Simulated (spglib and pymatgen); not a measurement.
```cif
data_C4La4O4
_chemical_formula_sum 'La4 C4 O4'
_space_group_name_H-M_alt 'C2/m'
_space_group_IT_number 12
_space_group_name_Hall '-C 2y'
_cell_length_a 7.09114
_cell_length_b 4.01115
_cell_length_c 7.36727
_cell_angle_alpha 90.000
_cell_angle_beta 95.298
_cell_angle_gamma 90.000
loop_
_atom_site_label
_atom_site_type_symbol
_atom_site_symmetry_multiplicity
_atom_site_Wyckoff_symbol
_atom_site_fract_x
_atom_site_fract_y
_atom_site_fract_z
_atom_site_occupancy
La1 La 4 i 0.31643 0.00000 0.29245 1
C1 C 4 i 0.03925 0.00000 0.92668 1
O1 O 4 i 0.34735 0.00000 0.62070 1
```

Task: How many optical modes are there at Γ, of which symmetry, and which show in IR and Raman spectra?

Result: Point group 2/m, 6 atoms in the primitive cell, 18 modes. Γ = 6Ag + 3Bg + 3Au + 6Bu. Acoustic: Au + 2Bu. IR active: 2Au + 4Bu. Raman active: 6Ag + 3Bg. Silent: none. (Labels as in phonopy's character tables, standard setting.)

Coordinates from mp-27311 of the Materials Project (computed, not measured). By spglib and pymatgen, symprec 0.01 Å.
